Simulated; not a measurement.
Breaking a bond: AlH (anion, charge -1), lowest doublet found (which spin is the ground state isn't settled by this scan).

- CASSCF(5,5)/aug-cc-pVTZ

The active space was taken from AVAS on the full valence shells. The lowest solution found at each distance is kept, so the active orbitals can change their character along the curve. Natural occupation numbers of the active orbitals:

| R / Å | occupations |
|---|---|
| 1.10 | 1.99 1.90 1.00 0.10 0.01 |
| 1.19 | 1.99 1.90 1.00 0.10 0.01 |
| 1.27 | 1.99 1.90 1.00 0.10 0.01 |
| 1.31 | 1.99 1.90 1.00 0.10 0.02 |
| 1.38 | 1.99 1.90 1.00 0.09 0.02 |
| 1.44 | 1.98 1.91 1.00 0.09 0.02 |
| 1.48 | 1.98 1.91 1.00 0.09 0.02 |
| 1.53 | 1.98 1.91 1.00 0.09 0.02 |
| 1.58 | 1.98 1.91 1.00 0.09 0.02 |
| 1.66 | 1.98 1.91 1.00 0.09 0.02 |
| 1.71 | 1.98 1.91 1.00 0.08 0.03 |
| 1.80 | 1.97 1.91 1.00 0.08 0.03 |
| 1.91 | 1.97 1.92 1.00 0.08 0.04 |
| 2.04 | 1.96 1.92 1.00 0.08 0.04 |
| 2.21 | 1.96 1.92 1.00 0.07 0.05 |
| 2.41 | 1.95 1.91 1.00 0.07 0.07 |
| 2.67 | 1.95 1.91 1.00 0.08 0.06 |
| 2.99 | 1.94 1.89 1.00 0.10 0.06 |
| 3.38 | 1.94 1.88 1.00 0.12 0.06 |
| 3.82 | 1.95 1.87 1.00 0.13 0.06 |

The natural occupations jump between 3.82 and 4.38 Å in the active space behind CASSCF(5,5). Where the anion isn't bound against loss of the electron, the finite basis alone holds it.
